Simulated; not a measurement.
Process, species as SMILES: C[SiH]O[SiH3] → C[SiH-]O[SiH3] (an electron is taken up)
Geometries: B3LYP-D3(BJ)/def2-TZVP minima from the program, one conformer each, not searched for the lowest.
Geometry of the first species:
```
O
Si 1 1.6391
Si 1 1.6476 2 147.63
H 2 1.4786 1 108.23 3 -174.93
H 2 1.4813 4 109.53 1 120.17
H 2 1.4819 4 109.56 5 119.58
H 3 1.4960 1 108.50 2 51.42
C 3 1.8742 7 110.65 1 -118.68
H 8 1.0907 3 111.26 7 -178.69
H 8 1.0917 9 108.41 3 -121.56
H 8 1.0940 9 108.32 10 -117.52
```
Charge 0, spin multiplicity 2.

Property: adiabatic electron affinity (electronic energy difference), positive where the reaction releases energy, in eV. Correlated levels leave the core frozen unless marked. UHF or UKS for open shells. Spin-orbit coupling is left out. No relativistic terms. Anions need diffuse functions: aug- sets have them; def2-D sets add few; the other sets have none. CBS marks a two-point X^-3 extrapolation of the correlation energy; Hartree-Fock from the larger set. [CCSD(T)-MP2]/basis is that difference in the basis named.

RI-MP2/CBS(aug-cc-pV(T+d)Z,aug-cc-pV(Q+d)Z)+[CCSD(T)-MP2]/aug-cc-pV(T+d)Z gives 1.26 eV.

Task: Another calculation gave 1.13 eV. Which level was it?
A) BLYP/def2-TZVPD
B) wB97M-V/def2-TZVPD
C) LC-wPBE/def2-TZVPD

Result: A, BLYP/def2-TZVPD. The others give 1.01 (LC-wPBE), 1.26 (wB97M-V) eV.
